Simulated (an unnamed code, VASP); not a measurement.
**GaF in two plane-wave programs**

Wanted: the spread between two codes on one cell, functional and k mesh. The cell is generated by rule, not measured, and may not be a known phase. The structure shown is the end of the unnamed-code relaxation below.

Main program and level: unnamed code; plane waves, with VASP 6.6.1 beside it; PBE.

### Step 1. Set-up

Symmetry: Fm-3m, No. 225, cubic system. The conventional cell has a = 5.299 Å, b = 5.299 Å, c = 5.299 Å, α = 90.00°, β = 90.00°, γ = 90.00°. Nearest to Ga lie 6 F at 2.65 Å. Nearest to F lie 6 Ga at 2.65 Å. Farther neighbours and most contacts between anions are not listed. That group holds within 0.01 Å; judged at 0.001 Å it is I4/mmm (No. 139).

### Step 2. The unnamed code: relaxation, PBE

The unnamed code runs on its default PAW (the set named soft_2) files.

This run makes the geometry at which the two programs are then compared.

input.yaml

```yaml
crystal:
  lattice:
    - [-1.8729652401, 1.8729652401, 2.6508341247]
    - [1.8729652401, -1.8729652401, 2.6508341247]
    - [1.8729652401, 1.8729652401, -2.6508341247]
  atoms:
    - { symbol: Ga, position: [0.0, 0.0, 0.0] }
    - { symbol: F, position: [0.5, 0.5, 0.0] }
kpoints:
  mp_grid: { grid: [12, 12, 12] }
hamiltonian:
  xc: pbe
scf:
  occupations: { method: fixed }
output:
  forces: true
  stress: true
  eigenvalues: true
relax:
  adjacent_minimum: "off"
  f_tol: 0.001
  max_steps: 60
  cell: { stress_tol: 0.01, fix: [volume] }
```

On the command line:

```console
> dft run input.yaml --threads 4 --pin off --max-ram 8192MiB --backend cpu --events-out ev --progress --plain --runs-dir out
```

Numbers of over 12 decimals in the logs are rounded to 6 here.

Output:

```text
Engine: dft, aarch64-unknown-linux-gnu
Pseudopotentials: kind: paw
Pseudopotential: Ga, paw, valence charge 13, recommended cutoff 420 eV (normal), Ga.paw
Pseudopotential: F, paw, valence charge 7, recommended cutoff 420 eV (normal), F.paw
Functional definition: PBE
  parameter kappa = 0.804
  parameter beta = 0.066725
  exchange = pbe_x(kappa = kappa, mu = beta*pi^2/3)
  correlation = pbe_c(beta = beta)
Crystal: 2 atoms, lattice volume = 37.196 Å³
Basis set: ecut = 420 eV, 725 PW (Γ), exchange–correlation on 54×54×54 points (8 copies of the dense FFT grid, shifted against one another)
Bands: 14, of which v1, the nominal top of the filled ones, is band 10 counted from 1 (9 counted from 0)
Symmetry: 16 space group operations
Space group: I4/mmm (ITA 139), of the structure as read, at distance tolerance 3.3e-5 Å
k-points: 163 of 1728
Non-local potential: Ga, projectors of the file, l = 0: 2, l = 1: 2, l = 2: 3, l = 3: 1
Non-local potential: F, projectors of the file, l = 0: 2, l = 1: 2, l = 2: 1
PAW form: soft (Blöchl's): semilocal exchange-correlation on the pseudo side does not see the compensation charge
PAW one-centre angular grid: Ga, 590 points (default); XC on 64 Gauss nodes
PAW one-centre angular grid: F, 110 points (default); XC on 64 Gauss nodes
Initial density: superposition of atomic densities (neutral atoms: chi_scale 0, normalization atom), corrected by the library's trained network
Initial wavefunctions: pseudopotential atomic-orbital guess
Functional: x = pbe(κ = 0.804, μ = 0.219515), c = pbe(β = 0.066725)
SCF iter   1: F=—  HF=-4591.425760 eV  |F-HF|=—  |Δ(HF+E_count)|=         —  Δρ=5.26e-3  dr2=1.06e-2  ethr=1.77e-3  ⟨swp⟩=4.0  Hψ=10018  notcnv=0  defer=246
preconditioner: auto → none  [insulator: Δε(μ)=1.531 eV  Ē_g=16.938 eV  n_scr=14 (ndim 8)  ℏωp=27.2 eV  f_vac=0.035  ε∞_Penn≈3.6]
SCF iter   2: F=—  HF=-4591.424970 eV  |F-HF|=—  |Δ(HF+E_count)|=   7.90e-4  Δρ=6.11e-3  dr2=8.61e-3  ethr=5.29e-5  ⟨swp⟩=2.0  Hψ=5559  notcnv=0  defer=309
SCF iter   3: F=—  HF=-4591.422944 eV  |F-HF|=—  |Δ(HF+E_count)|=   2.03e-3  Δρ=7.20e-4  dr2=1.04e-4  ethr=4.30e-5  ⟨swp⟩=2.0  Hψ=3232  notcnv=0  defer=302
SCF iter   4: F=—  HF=-4591.423010 eV  |F-HF|=—  |Δ(HF+E_count)|=   6.58e-5  Δρ=5.11e-5  dr2=1.14e-6  ethr=5.18e-7  ⟨swp⟩=2.0  Hψ=3556  notcnv=0  defer=316
SCF iter   5: F=—  HF=-4591.423009 eV  |F-HF|=—  |Δ(HF+E_count)|=   1.06e-7  Δρ=2.38e-5  dr2=1.50e-7  ethr=5.69e-9  ⟨swp⟩=2.0  Hψ=3746  notcnv=0
SCF iter   6: F=-4591.423009 eV  HF=-4591.423009 eV  |F-HF|=7.55e-8  |Δ(HF+E_count)|=   5.67e-8  Δρ=1.13e-5  dr2=2.65e-8  ethr=5.00e-10  ⟨swp⟩=5.5  Hψ=10624  notcnv=0
SCF 1 converged in 6 iterations: F = -4591.423009 eV  dr2 = 2.65e-8
  greatest PAW one-centre occupation: 0.996 electrons in one spin orbital (limit 2), on the Ga atom at site 0 (counted from 0), in its partial waves of l = 2
relax step   1: F+E_penalty+E_count = -4591.42300931 eV  Δ(F+E_penalty+E_count) = +0.000e0 eV  max|allowed force component| = 2.850e-29 eV/Å  Δτ_max = 0.0000 Å  P = -0.528 GPa  Ω = 37.196 Å³  fix = [volume]  reactions: volume -0.528 GPa  (6 SCF iters, dr2 threshold 1.00e-7 eV, accepted)
Initial density: handed on by an earlier stage of this run
Initial wavefunctions: pseudopotential atomic-orbital guess (no wavefunctions were taken with the density)
iter 1 solved again at ethr=1.20e-8 eV; its pass at ethr=3.10e-3 eV (dr2=2.40e-6 eV) is discarded
SCF iter   1: F=—  HF=-4591.423012 eV  |F-HF|=—  |Δ(HF+E_count)|=         —  Δρ=1.12e-5  dr2=2.63e-8  ethr=1.20e-8  ⟨swp⟩=2.8  Hψ=15403  notcnv=0  defer=243
preconditioner: auto → none  [insulator: Δε(μ)=1.475 eV  Ē_g=16.931 eV  n_scr=14 (ndim 8)  ℏωp=27.2 eV  f_vac=0.038  ε∞_Penn≈3.6]
SCF iter   2: F=—  HF=-4591.423009 eV  |F-HF|=—  |Δ(HF+E_count)|=   2.68e-6  Δρ=4.57e-6  dr2=4.14e-9  ethr=1.32e-10  ⟨swp⟩=2.0  Hψ=3754  notcnv=0  defer=243
SCF iter   3: F=—  HF=-4591.423009 eV  |F-HF|=—  |Δ(HF+E_count)|=   1.47e-9  Δρ=1.07e-6  dr2=4.42e-10  ethr=2.07e-11  ⟨swp⟩=2.0  Hψ=3749  notcnv=0  defer=243
SCF iter   4: F=—  HF=-4591.423009 eV  |F-HF|=—  |Δ(HF+E_count)|=  9.56e-10  Δρ=1.21e-6  dr2=3.62e-10  ethr=2.21e-12  ⟨swp⟩=2.0  Hψ=3858  notcnv=0  defer=243
SCF iter   5: F=—  HF=-4591.423009 eV  |F-HF|=—  |Δ(HF+E_count)|=  8.09e-11  Δρ=1.28e-7  dr2=3.57e-12  ethr=1.81e-12  ⟨swp⟩=2.0  Hψ=3234  notcnv=0  defer=243
SCF iter   6: F=-4591.423009 eV  HF=-4591.423009 eV  |F-HF|=0.00e0  |Δ(HF+E_count)|=  2.73e-12  Δρ=1.12e-8  dr2=1.80e-14  ethr=1.00e-12  ⟨swp⟩=7.4  Hψ=10911  notcnv=0
SCF 2 converged in 6 iterations: F = -4591.423009 eV  dr2 = 1.80e-14
relax step   2: F+E_penalty+E_count = -4591.42300936 eV  Δ(F+E_penalty+E_count) = -5.020e-8 eV  max|allowed force component| = 2.873e-29 eV/Å  Δτ_max = 0.0000 Å  P = -0.528 GPa  Ω = 37.196 Å³  fix = [volume]  reactions: volume -0.528 GPa  stress off target by 6.19e-3 GPa on what of the cell is left free  SCF on the basis re-selected at this cell (its energy is not comparable with the rows above)  (6 SCF iters)
basis re-selected at this cell: Δ(F+E_penalty+E_count) = -5.020e-8 eV, ΔP = -0.000 GPa vs the last step (what re-selecting the basis moved, of the pressure what is left beyond the Pulay correction that the steps carried, after the strain that the cell walked since its last selection, with what the two solves' SCF thresholds leave and, on support functions, any second-order correction that the steps lacked; it is no m [...]
SCF converged after 6 iterations
Free energy (F): -4591.423009 eV
Harris-Foulkes:  -4591.423009 eV  (|F-HF|=0.00e0)
Internal energy: -4591.423009 eV  (E = F + TS)
E sigma→0 (E₀):  -4591.423009 eV
Fermi energy:    3.996519 eV
--- Per-component energies (eV) ---
  E_band       = -126.067278
  E_kinetic    = 317.454735
  E_local      = -2575.016049  (includes V_loc(G=0)·N_el)
  E_nonlocal   = 492.832227
  E_hartree    = 1130.664884
  E_xc         = -148.876559
  E_vxc        = -159.361702  (∫ρ·V_xc dr)
  E_paw        = -2180.950264  (= ΣΔE_a)
  E_vpaw       = -463.308265  (= ΣTr[D̂ρ^β])
  E_aug_tail   = 0.002005  (compensation charges beyond the density's cutoff)
  E_ewald      = -1627.533989
  E_smearing   = -0.000000  (= −TS)
  E_closure    = 0.000000  (closes the sum)
  Σ components = -4591.423009   (vs F -4591.423009, Δ=0.00e0)
--- Forces (eV/Å), atoms counted from 1 ---
  atom   1  Ga    -0.00000000    -0.00000000    -0.00000000
  atom   2  F      0.00000000    -0.00000000     0.00000000
  max |Σ_I F_I| component: 5.61e-29 eV/Å
--- Stress (GPa, compression-positive) ---
       -0.525121       0.000000      -0.000000
        0.000000      -0.525121       0.000000
       -0.000000       0.000000      -0.534412
  P = ⅓ Tr σ = -0.5282 GPa (-5.282 kbar)
--- Band table (eV; the first three rows and the last of 163) ---
  k-point 0: bands = [... 6 lower, -0.7438, 0.7845, 0.7845, 0.7870, 12.3339, 12.3435, 12.3435, 16.1464]
  k-point 1: bands = [... 6 lower, -0.8913, 0.7582, 0.7608, 1.0871, 11.5685, 12.0149, 12.0232, 15.2223]
  k-point 2: bands = [... 6 lower, -1.0902, 0.6849, 0.6878, 1.6951, 10.0320, 11.4284, 11.4352, 14.0295]
  k-point 162: bands = [... 6 lower, -0.5205, 0.3623, 0.3623, 1.7303, 7.6518, 10.3603, 10.3603, 11.8182]
--- Relaxed structure (1 steps of the walk, 1 accepted, 1 SCFs on fresh bases) ---
  F+E_penalty+E_count = -4591.42300936 eV   max|allowed force component| = 2.873e-29 eV/Å   (the final SCF, on the basis selected at the relaxed cell)
  cell:  # Å, volume = 37.1965 Å³
    - [-1.8729652401, 1.8729652401, 2.6508341247]
    - [1.8729652401, -1.8729652401, 2.6508341247]
    - [1.8729652401, 1.8729652401, -2.6508341247]
  atoms:
    - { symbol: Ga, position: [0.0, 0.0, 0.0] }
    - { symbol: F, position: [0.5, 0.5, 0.0] }
```

It took 2.9 s on 4 threads of Arm Neoverse V1, shared host; peak memory 0.39 GiB.

Reading the cycles: dr2 is the Hartree energy of the density residual (eV), the measure of convergence; HF is the Harris–Foulkes estimate of the energy, which meets the free energy F at convergence.

### Step 3. VASP: single point, PBE, pair 1

The same cell, functional and mesh now go to VASP, with its own data sets.

Lines of VASP's logs that name or quote its potential files are left out.

INCAR

```
SYSTEM = GaF
PREC = Accurate
ENCUT = 600
EDIFF = 1E-06
NELM = 120
ISMEAR = 0
SIGMA = 0.01
LREAL = .FALSE.
ALGO = Normal
GGA = PE
NBANDS = 16
LORBIT = 11
LWAVE = .FALSE.
LCHARG = .FALSE.
ISIF = 2
LASPH = .TRUE.
GGA_COMPAT = .FALSE.
EFERMI = MIDGAP
```

POSCAR

```
GaF
1.0
   -1.8729652401      1.8729652401      2.6508341247
    1.8729652401     -1.8729652401      2.6508341247
    1.8729652401      1.8729652401     -2.6508341247
Ga F
1 1
Direct
    0.0000000000      0.0000000000      0.0000000000
    0.5000000000      0.5000000000      0.0000000000
```

KPOINTS

```
Automatic mesh
0
Gamma
12 12 12
0 0 0
```

Potentials, in the order of the species: Ga_d and F (PBE family, release 64).

On the command line:

```console
> mpirun -np 1 vasp_std
```

Output:

```text
[banner, memory and clock lines left out]
running    1 mpi-ranks, on    1 nodes
 distrk:  each k-point on    1 cores,    1 groups
 distr:  one band on    1 cores,    1 groups

 POSCAR found type information on POSCAR GaF
 POSCAR found :  2 types and       2 ions
 LDA part: xc-table for (Slater+PW92), standard interpolation
 POSCAR, INCAR and KPOINTS ok, starting setup
 FFT: planning ... GRIDC
 FFT: planning ... GRID_SOFT
 FFT: planning ... GRID
 WAVECAR not read
 entering main loop
       N       E                     dE             d eps       ncg     rms          rms(c)
DAV:   1     0.135333346885E+03    0.13533E+03   -0.11612E+04  5432   0.210E+03
DAV:   2     0.278386599392E+01   -0.13255E+03   -0.12633E+03  6024   0.398E+02
DAV:   3    -0.849107371103E+01   -0.11275E+02   -0.11249E+02  5984   0.959E+01
DAV:   4    -0.866090720532E+01   -0.16983E+00   -0.16982E+00  6752   0.125E+01
DAV:   5    -0.866342896934E+01   -0.25218E-02   -0.25218E-02  6192   0.131E+00    0.583E+00
DAV:   6    -0.761614262357E+01    0.10473E+01   -0.46973E+00  5936   0.168E+01    0.249E+00
DAV:   7    -0.757572277438E+01    0.40420E-01   -0.29895E-01  5536   0.421E+00    0.104E+00
DAV:   8    -0.756319316694E+01    0.12530E-01   -0.78881E-02  5728   0.259E+00    0.302E-01
DAV:   9    -0.756175923285E+01    0.14339E-02   -0.44727E-03  6288   0.534E-01    0.863E-02
DAV:  10    -0.756233578350E+01   -0.57655E-03   -0.55551E-04  5528   0.198E-01    0.337E-02
DAV:  11    -0.756231836633E+01    0.17417E-04   -0.30287E-05  6488   0.421E-02    0.139E-02
DAV:  12    -0.756231912304E+01   -0.75671E-06   -0.58314E-06  5720   0.176E-02
   1 F= -.75623191E+01 E0= -.75623191E+01  d E =0.000000E+00
```

From OUTCAR (step 3):

```text
ion  position               nearest neighbor table
   1  0.000  0.000  0.000-
   2  0.500  0.500  0.000-

  LATTYP: Found a body centered tetragonal cell.
 ALAT       =     3.7459304802
 C/A-ratio  =     1.4153141062

 Subroutine GETGRP returns: Found 16 space group operations
 (whereof 16 operations were pure point group operations)

The static configuration has the point symmetry D_4h.

 Found    163 irreducible k-points:

   k-points           NKPTS =    163   k-points in BZ     NKDIM =    163   number of bands    NBANDS=     16

   dimension x,y,z NGX =    30 NGY =   30 NGZ =   30
   dimension x,y,z NGXF=    60 NGYF=   60 NGZF=   60

   ENCUT  =  600.0 eV  44.10 Ry    6.64 a.u.   7.48  7.48  7.48*2*pi/ulx,y,z

   NELECT =      20.0000    total number of electrons

 k-points in reciprocal lattice and weights: Automatic mesh
   0.00000000  0.00000000  0.00000000       0.001
   0.08333333  0.00000000 -0.00000000       0.005
   0.16666667  0.00000000 -0.00000000       0.005
   0.25000000  0.00000000 -0.00000000       0.005
   0.33333333  0.00000000 -0.00000000       0.005
   0.41666667  0.00000000 -0.00000000       0.005
   0.50000000  0.00000000 -0.00000000       0.002
   0.08333333  0.08333333 -0.00000000       0.005
   0.16666667  0.08333333 -0.00000000       0.009
[...]
-0.41666667 -0.41666667  0.41666667       0.001
   0.50000000  0.50000000  0.50000000       0.001

 average (electrostatic) potential at core
       1 -68.0590       2 -77.1832

 E-fermi :   1.9364

 k-point     1 :       0.0000    0.0000    0.0000
  band No.  band energies     occupation
    ...
      6     -12.3765      2.00000
      7      -3.5426      2.00000
      8      -2.0091      2.00000
      9      -2.0091      2.00000
     10      -2.0066      2.00000
     11       9.5384      0.00000
     12       9.5479      0.00000
     13       9.5479      0.00000
     14      13.3775      0.00000
     15      13.3818      0.00000
    ...

 k-point     2 :       0.0833    0.0000   -0.0000
  band No.  band energies     occupation
    ...
      6     -12.3773      2.00000
      7      -3.6660      2.00000
      8      -2.0081      2.00000
      9      -2.0066      2.00000
     10      -1.8073      2.00000
     11       8.8384      0.00000
     12       9.3431      0.00000
     13       9.3497      0.00000
     14      12.9746      0.00000
     15      13.6055      0.00000
    ...

 k-point     3 :       0.1667    0.0000   -0.0000
  band No.  band energies     occupation
    ...
      6     -12.3785      2.00000
      7      -3.9131      2.00000
      8      -2.0051      2.00000
      9      -2.0039      2.00000
     10      -1.3288      2.00000
     11       7.3906      0.00000
     12       8.8823      0.00000
     13       8.8895      0.00000
     14      12.5009      0.00000
     15      14.1487      0.00000
    ...

  Total       -0.1695432     -0.1695432     -0.1717807      0.0000000      0.0000000      0.0000000
  in kB       -7.3027916     -7.3027916     -7.3991709      0.0000000      0.0000000      0.0000000
  external PRESSURE =      -7.3349181 kB  Pullay stress =       0.0000000 kB

  energy-cutoff  :      600.00
  volume of cell :       37.20
      direct lattice vectors                 reciprocal lattice vectors
    -1.872965240  1.872965240  2.650834125     0.000000000  0.266956369  0.188619875
     1.872965240 -1.872965240  2.650834125     0.266956369  0.000000000  0.188619875
     1.872965240  1.872965240 -2.650834125     0.266956369  0.266956369  0.000000000

 POSITION                                       TOTAL-FORCE (eV/Angst)
 -----------------------------------------------------------------------------------
      0.00000      0.00000      0.00000         0.000000      0.000000     -0.000000
      0.00000      0.00000      2.65083         0.000000     -0.000000      0.000000
 -----------------------------------------------------------------------------------
    total drift:                                0.000000     -0.000000      0.000000

  FREE ENERGIE OF THE ION-ELECTRON SYSTEM (eV)
  ---------------------------------------------------
  free  energy   TOTEN  =        -7.5623191230 eV

  energy  without entropy=       -7.5623191230  energy(sigma->0) =       -7.56231912

 total charge
# of ion       s       p       d       tot
------------------------------------------
    1        1.272   0.128   9.939  11.339
    2        1.742   4.279   0.000   6.022
--------------------------------------------------
tot          3.014   4.407   9.939  17.361

[... 3 further parts left out ...]
```

The run ends at a pressure of -0.73 GPa.

### Step 4. Side by side

Known differences besides the potentials themselves: fixed occupations in the unnamed code, narrow Gaussian smearing in VASP; the cutoff is 420 eV in the unnamed code and 600 eV in VASP; the unnamed code's pressure holds a Pulay correction, VASP's none. Total energies have different zeros and are not compared.

The two programs side by side:

```csv
quantity,unnamed code,VASP,difference
pressure (GPa),-0.53,-0.73,+0.21
gap on the k mesh (eV),1.474,1.469,+0.006
```

A gap on the mesh is an upper bound, since the band edges may lie between its points.

### Step 5. The unnamed code: relaxation, PBE

This run makes the geometry at which the two programs are then compared. The cell compared in this pair holds 36.10 Å³, against 37.20 Å³ for the pair before.

The structure compared here is the end of the unnamed-code relaxation.

input.yaml, the sections that differ from step 2:

```yaml
crystal:
  lattice:
    - [-1.8543275337, 1.8543275337, 2.6244559159]
    - [1.8543275337, -1.8543275337, 2.6244559159]
    - [1.8543275337, 1.8543275337, -2.6244559159]
  atoms:
    - { symbol: Ga, position: [0.0, 0.0, 0.0] }
    - { symbol: F, position: [0.5, 0.5, 0.0] }
# kpoints, hamiltonian, scf, output, relax: as in step 2
```

On the command line:

```console
> dft run input.yaml --threads 4 --pin off --max-ram 8192MiB --backend cpu --events-out ev --progress --plain --runs-dir out
```

Output:

```text
[...]
Crystal: 2 atoms, lattice volume = 36.097 Å³
Basis set: ecut = 420 eV, 725 PW (Γ), exchange–correlation on 50×50×50 points (8 copies of the dense FFT grid, shifted against one another)
Bands: 14, of which v1, the nominal top of the filled ones, is band 10 counted from 1 (9 counted from 0)
Symmetry: 16 space group operations
[...]
k-points: 163 of 1728
[...]
k-point 162: bands = [... 6 lower, -0.3958, 0.5281, 0.5281, 2.0917, 8.0016, 10.7955, 10.7955, 12.1214]
--- Relaxed structure (1 steps of the walk, 1 accepted, 1 SCFs on fresh bases) ---
[...]
cell:  # Å, volume = 36.0971 Å³
    - [-1.8543275337, 1.8543275337, 2.6244559159]
    - [1.8543275337, -1.8543275337, 2.6244559159]
    - [1.8543275337, 1.8543275337, -2.6244559159]
  atoms:
    - { symbol: Ga, position: [0.0, 0.0, 0.0] }
    - { symbol: F, position: [0.500000, 0.500000, 0.0] }
[key lines of the parts left out:]
SCF converged after 5 iterations
Free energy (F): -4591.423001 eV
Fermi energy:    4.388664 eV
P = ⅓ Tr σ = 0.5708 GPa (5.708 kbar)
```

It took 3.2 s on 4 threads of Arm Neoverse V1, shared host; peak memory 0.38 GiB.

### Step 6. VASP: single point, PBE, pair 2

The same cell, functional and mesh now go to VASP, with its own data sets.

INCAR is that of step 3.

POSCAR

```
GaF
1.0
   -1.8543275337      1.8543275337      2.6244559159
    1.8543275337     -1.8543275337      2.6244559159
    1.8543275337      1.8543275337     -2.6244559159
Ga F
1 1
Direct
    0.0000000000      0.0000000000      0.0000000000
    0.5000000000      0.5000000000      0.0000000000
```

KPOINTS is that of step 3.

On the command line:

```console
> mpirun -np 1 vasp_std
```

Output:

```text
[... set-up lines as in an earlier step ...]
 entering main loop
       N       E                     dE             d eps       ncg     rms          rms(c)
DAV:   1     0.134072449648E+03    0.13407E+03   -0.11662E+04  5520   0.213E+03
DAV:   2     0.245477662168E+01   -0.13162E+03   -0.12463E+03  5960   0.393E+02
DAV:   3    -0.845625660673E+01   -0.10911E+02   -0.10886E+02  5880   0.943E+01
DAV:   4    -0.861955906375E+01   -0.16330E+00   -0.16328E+00  6824   0.122E+01
[...]
DAV:  10    -0.756199717820E+01   -0.52236E-03   -0.52100E-04  5616   0.197E-01    0.341E-02
DAV:  11    -0.756197967607E+01    0.17502E-04   -0.33057E-05  6400   0.445E-02    0.127E-02
DAV:  12    -0.756198029127E+01   -0.61520E-06   -0.56403E-06  5800   0.167E-02
   1 F= -.75619803E+01 E0= -.75619803E+01  d E =0.000000E+00
```

(Part 1 of 2 ends here.)

[Lines on the potential files, build, host, timing and source positions are cut from VASP's logs without a mark.]

[Logs are printed without paths, hosts, clocks, repeated set-up lines and the standing remarks that a program may print on its own settings, such as how far it seeks lower states.]

[Hosts, paths, dates, database ids (printed as entryN), source tags and the programs' standing remarks are cut or masked in the printed files.]

[VASP runs that did not converge can be left out without a line of their own.]
